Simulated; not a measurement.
We look at the energy of the reaction as written. Reaction: cell B + 3 Ti (hcp) + 3/2 N2 (gas) → cell A. A negative value means that the right-hand side lies lower.

Cell A: a slab of composition Ti7Al2C2N3, 14 atoms, hexagonal cell of 3.06 Å (8.1 Å²), symmetry P3m1 within 0.02 Å, 18.7 Å thick under 17 Å of vacuum, in-plane vectors held at the given values, so it may be strained; planes from bottom to top: Al | Ti | C | Ti | Al | Ti | C | Ti | N | Ti | N | Ti | N | Ti, its two faces unlike (dipole correction applied); a model cell; spin state with PBE: net moment 0.4 μB a cell, k-point mesh 11×11×1.
```
CELL_PARAMETERS angstrom
      3.05745     0.00000     0.00000
     -1.52872     2.64783     0.00000
      0.00000     0.00000    35.73596
ATOMIC_POSITIONS crystal
  Ti 0.11223 0.55611 0.55693
  Ti 0.44553 0.22277 0.49043
  Ti 0.44574 0.22287 0.36201
  Ti 0.11243 0.55621 0.29747
  Al 0.11229 0.55615 0.42596
  Al 0.44571 0.22286 0.23483
  C  0.77887 0.88943 0.51989
  C  0.77910 0.88955 0.33005
  N  0.77895 0.88948 0.59290
  N  0.11227 0.55613 0.65903
  N  0.44558 0.22279 0.72827
  Ti 0.44565 0.22283 0.62467
  Ti 0.77896 0.88948 0.69387
  Ti 0.11219 0.55610 0.75794
```

Cell B: a slab of Ti2AlC (P6₃/mmc) cut along (0001), 8 atoms, hexagonal cell of 3.07 Å (8.1 Å²), symmetry P3m1 within 0.02 Å, 11.4 Å thick under 16 Å of vacuum, in-plane vectors held at the crystal's; planes from bottom to top: (Al | Ti | C | Ti) × 2, its two faces unlike (dipole correction applied); all atoms within 0.5 Å of the crystal's sites, in a cell too small to show a reconstruction; the host is a cell whose start was taken from, or built on, an entry of a structure database, and that this text hasn't matched to a measured one; spin state with PBE: run without spin, k-point mesh 14×14×1.
```xyz
8
Lattice="3.0655 0.0000 0.0000 1.5327 2.6548 0.0000 0.0000 0.0000 27.4640" Properties=species:S:1:pos:R:3 pbc="T T T"
Ti     1.5327     0.8849    19.4374
Ti     3.0655     1.7698    17.1531
Ti     3.0655     1.7698    12.5744
Ti     1.5327     0.8849    10.2756
Al     1.5327     0.8849    14.8718
Al     3.0655     1.7698     8.0354
C      0.0000     0.0000    18.3249
C      0.0000     0.0000    11.4373
```

Reference: Ti (hcp, P6₃/mmc), 2 atoms in the cell; spin state with PBE: run without spin, k-point mesh 24×24×14 on the run's own vectors. Conventional cell: a = b = 2.940 Å, c = 4.654 Å, α = β = 90.00°, γ = 120.00°.

Reference: an isolated N2 molecule (singlet) in a box of 11 × 11 × 13 Å.

All numbers come from an electronic-structure code, plane waves with PAW, its PAW set soft_1, cutoff 420 eV, 500 eV for r2SCAN. The structures are at rest with PBE, within the held lattices; other levels are single points on them. Neutral cells; Fermi-Dirac smearing of at most 0.10 eV in the solids, energies taken to zero width. The lattices are those relaxed with PBE or held as stated, so at other levels the solids can be strained, which adds to the spread. Larger cells are relaxed on a coarser mesh till forces fall under 0.03 eV/Å, which some starts already meet. A dispersion term (D3(BJ), or D4 for r2SCAN) was computed beside these levels and is taken off wherever the name lacks it. Space groups of crystals are read within 0.01 Å. Static lattices, no vibrational contributions. The structures are the rest points that the relaxations reached, not proven lowest. Spin states are those reached from the starting moments, not proven ground states. No correction for cell size. The cells' k-point meshes differ in density, so the last digit is unsettled. Cell A has symmetry P3m1 within 0.02 Å and got no random move, so less symmetric positions, which may lie lower, weren't tried.

Q: Estimate the value that PBE returns for this input.

A: -10.15 eV, for cell B + 3 Ti (hcp) + 3/2 N2 (gas) → cell A.

Q: List the value at the remaining levels and say how far they part.

A: 
```json
[
 {"Method": "r2SCAN", "value (eV)": "-11.54", "less PBE": "-1.39"}
]
```

The levels shown span 1.39 eV, from r2SCAN (-11.54) to PBE (-10.15).
